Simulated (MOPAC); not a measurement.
A run for MOPAC: PM6 on C2H6O2 (SMILES OCCO), a point of a torsion scan.

```
PM6 1SCF PRECISE CHARGE=0 THREADS=1
C2H6O2

O      1.39154082 1    -0.32387547 1     0.64456784 1
C      0.52743701 1     0.62601401 1     0.06115161 1
C     -0.75324933 1    -0.04168721 1    -0.44748493 1
O     -1.44754047 1    -0.67081036 1     0.59769958 1
H      1.68220080 1    -0.94252752 1    -0.03580930 1
H      0.28510694 1     1.32952644 1     0.86049540 1
H      1.02181861 1     1.16678880 1    -0.75599001 1
H     -1.42573873 1     0.70194980 1    -0.87972457 1
H     -0.49391889 1    -0.77764666 1    -1.22777437 1
H     -0.78763325 1    -1.06776899 1     1.18283936 1
```

It printed:

```
*******************************************************************************
 **                                                                           **
 **                              MOPAC v23.2.5                                **
 **                                                                           **
 *******************************************************************************
 ** MOPAC's Digital Object Identifier: https://doi.org/10.5281/zenodo.6511958 **
 **                                                                           **
 ** Please cite the open-source release paper for use of this MOPAC version:  **
 ** J. E. Moussa and J. J. P. Stewart (2026)                                  **
 ** MOPAC: An open-source semiempirical molecular orbital program             **
 ** J. Open Source Softw., 11(119), 8025, https://doi.org/10.21105/joss.08025 **
 *******************************************************************************

                              PM6 CALCULATION RESULTS

 *******************************************************************************
 *  PM6        - The PM6 Hamiltonian to be used
 *
 *
 *
 *                 CHARGE ON SYSTEM = 0
 *
 *
 *
 *  PRECISE    - TIGHTER CRITERIA TO BE USED
 *  1SCF       - DO 1 SCF AND THEN STOP
 *  THREADS=1  - MULTI-THREADING NOT USED
 *  T=         - A TIME OF 172800.0 SECONDS REQUESTED
 *  DUMP=N     - RESTART FILE WRITTEN EVERY 7200.0 SECONDS REQUESTED
 *******************************************************************************
PM6 1SCF PRECISE CHARGE=0 THREADS=1
 C2H6O2

   ATOM   CHEMICAL          X               Y               Z
  NUMBER   SYMBOL      (ANGSTROMS)     (ANGSTROMS)     (ANGSTROMS)

     1       O          1.39154082  *  -0.32387547  *   0.64456784  *
     2       C          0.52743701  *   0.62601401  *   0.06115161  *
     3       C         -0.75324933  *  -0.04168721  *  -0.44748493  *
     4       O         -1.44754047  *  -0.67081036  *   0.59769958  *
     5       H          1.68220080  *  -0.94252752  *  -0.03580930  *
     6       H          0.28510694  *   1.32952644  *   0.86049540  *
     7       H          1.02181861  *   1.16678880  *  -0.75599001  *
     8       H         -1.42573873  *   0.70194980  *  -0.87972457  *
     9       H         -0.49391889  *  -0.77764666  *  -1.22777437  *
    10       H         -0.78763325  *  -1.06776899  *   1.18283936  *



          CARTESIAN COORDINATES

    NO.       ATOM           X           Y           Z

     1         O          1.3915     -0.3239      0.6446
     2         C          0.5274      0.6260      0.0612
     3         C         -0.7532     -0.0417     -0.4475
     4         O         -1.4475     -0.6708      0.5977
     5         H          1.6822     -0.9425     -0.0358
     6         H          0.2851      1.3295      0.8605
     7         H          1.0218      1.1668     -0.7560
     8         H         -1.4257      0.7019     -0.8797
     9         H         -0.4939     -0.7776     -1.2278
    10         H         -0.7876     -1.0678      1.1828

 General Reference for PM6:
 "Optimization of Parameters for Semiempirical Methods V: Modification of NDDO Approximations
 and Application to 70 Elements", J. J. P. Stewart, J. Mol. Mod., 13, 1173-1213 (2007)
 URL: https://link.springer.com/article/10.1007/s00894-007-0233-4

           Empirical Formula: C2 H6 O2  =    10 atoms



      MOLECULAR POINT GROUP   :   C1


      RHF CALCULATION, NO. OF DOUBLY OCCUPIED LEVELS = 13


 -------------------------------------------------------------------------------
 PM6 1SCF PRECISE CHARGE=0 THREADS=1
 C2H6O2



     1SCF WAS SPECIFIED, SO BFGS WAS NOT USED
     SCF FIELD WAS ACHIEVED


                              PM6 CALCULATION
                                                       MOPAC v23.2.5 Linux




          FINAL HEAT OF FORMATION =        -94.33799 KCAL/MOL =    -394.71015 KJ/MOL


          COSMO AREA              =         96.14 SQUARE ANGSTROMS
          COSMO VOLUME            =         79.46 CUBIC ANGSTROMS

          IONIZATION POTENTIAL    =         10.474345 EV
          HOMO LUMO ENERGIES (EV) =        -10.474  2.230
          NO. OF FILLED LEVELS    =         13
          MOLECULAR WEIGHT        =         62.0682         POINT GROUP:  C1

          MOLECULAR DIMENSIONS (Angstroms)

            Atom       Atom       Distance
            H     8    H     5     3.61605
            H    10    H     7     3.46683
            H     9    H     6     3.00301


          SCF CALCULATIONS        =          1





   ATOM   CHEMICAL          X               Y               Z
  NUMBER   SYMBOL      (ANGSTROMS)     (ANGSTROMS)     (ANGSTROMS)

     1       O          1.39154082  *  -0.32387547  *   0.64456784  *
     2       C          0.52743701  *   0.62601401  *   0.06115161  *
     3       C         -0.75324933  *  -0.04168721  *  -0.44748493  *
     4       O         -1.44754047  *  -0.67081036  *   0.59769958  *
     5       H          1.68220080  *  -0.94252752  *  -0.03580930  *
     6       H          0.28510694  *   1.32952644  *   0.86049540  *
     7       H          1.02181861  *   1.16678880  *  -0.75599001  *
     8       H         -1.42573873  *   0.70194980  *  -0.87972457  *
     9       H         -0.49391889  *  -0.77764666  *  -1.22777437  *
    10       H         -0.78763325  *  -1.06776899  *   1.18283936  *

                             CARTESIAN COORDINATES

   1    O        1.391540820    -0.323875470     0.644567840
   2    C        0.527437010     0.626014010     0.061151610
   3    C       -0.753249330    -0.041687210    -0.447484930
   4    O       -1.447540470    -0.670810360     0.597699580
   5    H        1.682200800    -0.942527520    -0.035809300
   6    H        0.285106940     1.329526440     0.860495400
   7    H        1.021818610     1.166788800    -0.755990010
   8    H       -1.425738730     0.701949800    -0.879724570
   9    H       -0.493918890    -0.777646660    -1.227774370
  10    H       -0.787633250    -1.067768990     1.182839360


           Empirical Formula: C2 H6 O2  =    10 atoms



      MOLECULAR POINT GROUP   :   C1


                  EIGENVALUES
 -31.35613 -29.86219 -26.45632 -22.85941 -18.79158 -17.64403 -16.51783 -15.82602
 -14.54918 -13.11986 -12.60874 -11.18090 -10.47434   2.23032   2.74525   3.17521
   4.63819   4.93118   5.15229   5.18940   5.60066   5.91848


              NET ATOMIC CHARGES AND DIPOLE CONTRIBUTIONS

  ATOM NO.   TYPE          CHARGE      No. of ELECS.   s-Pop       p-Pop
    1          O          -0.521427        6.5214     1.81028     4.71115
    2          C          -0.079749        4.0797     1.10075     2.97900
    3          C          -0.059640        4.0596     1.09593     2.96371
    4          O          -0.521071        6.5211     1.81031     4.71076
    5          H           0.304803        0.6952     0.69520
    6          H           0.164711        0.8353     0.83529
    7          H           0.124287        0.8757     0.87571
    8          H           0.149413        0.8506     0.85059
    9          H           0.118498        0.8815     0.88150
   10          H           0.320175        0.6798     0.67983
 DIPOLE           X         Y         Z       TOTAL
 POINT-CHG.     0.934     1.050    -2.340     2.729
 HYBRID         0.371    -0.538     0.138     0.668
 SUM            1.305     0.512    -2.201     2.610


          ATOMIC ORBITAL ELECTRON POPULATIONS

     Atom    s        px        py        pz
    1  O   1.81028   1.69796   1.51575   1.49744
    2  C   1.10075   0.93652   0.94812   1.09436
    3  C   1.09593   0.98612   1.05265   0.92495
    4  O   1.81031   1.46529   1.77596   1.46951
    5  H   0.69520
    6  H   0.83529
    7  H   0.87571
    8  H   0.85059
    9  H   0.88150
   10  H   0.67983

 **********************
 *                    *
 * JOB ENDED NORMALLY *
 *                    *
 **********************




 == MOPAC DONE ==
```

The run finished.

Cost: about 0.020 core-seconds (a rough figure).
